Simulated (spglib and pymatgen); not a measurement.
ZnH2O2 in P2₁2₁2₁

Space group P2₁2₁2₁ (No. 19); a = 4.795 Å, b = 5.042 Å, c = 8.545 Å, α = 90.00°, β = 90.00°, γ = 90.00°

```tsv
atom	site	symmetry	x	y	z
Zn	4a	1	0.0734	0.6449	0.1236
H	4a	1	0.2542	0.1742	0.1549
H	4a	1	0.4623	0.3618	0.3420
O	4a	1	0.1804	0.3145	0.2247
O	4a	1	0.1133	0.1141	0.5797
```

**Question.** List all atoms of the conventional cell.

**Answer.** 20 atoms, in fractional coordinates:

```json
[
 {"atom": "Zn", "x": "0.0734", "y": "0.6449", "z": "0.1236"},
 {"atom": "Zn", "x": "0.4266", "y": "0.3551", "z": "0.6236"},
 {"atom": "Zn", "x": "0.5734", "y": "0.8551", "z": "0.8764"},
 {"atom": "Zn", "x": "0.9266", "y": "0.1449", "z": "0.3764"},
 {"atom": "H", "x": "0.2458", "y": "0.8258", "z": "0.6549"},
 {"atom": "H", "x": "0.2542", "y": "0.1742", "z": "0.1549"},
 {"atom": "H", "x": "0.7458", "y": "0.6742", "z": "0.3451"},
 {"atom": "H", "x": "0.7542", "y": "0.3258", "z": "0.8451"},
 {"atom": "H", "x": "0.0377", "y": "0.6382", "z": "0.8420"},
 {"atom": "H", "x": "0.4623", "y": "0.3618", "z": "0.3420"},
 {"atom": "H", "x": "0.5377", "y": "0.8618", "z": "0.1580"},
 {"atom": "H", "x": "0.9623", "y": "0.1382", "z": "0.6580"},
 {"atom": "O", "x": "0.1804", "y": "0.3145", "z": "0.2247"},
 {"atom": "O", "x": "0.3196", "y": "0.6855", "z": "0.7247"},
 {"atom": "O", "x": "0.6804", "y": "0.1855", "z": "0.7753"},
 {"atom": "O", "x": "0.8196", "y": "0.8145", "z": "0.2753"},
 {"atom": "O", "x": "0.1133", "y": "0.1141", "z": "0.5797"},
 {"atom": "O", "x": "0.3867", "y": "0.8859", "z": "0.0797"},
 {"atom": "O", "x": "0.6133", "y": "0.3859", "z": "0.4203"},
 {"atom": "O", "x": "0.8867", "y": "0.6141", "z": "0.9203"}
]
```

Structure: Materials Project mp-625830, relaxed with DFT. By spglib and pymatgen, symprec 0.01 Å.
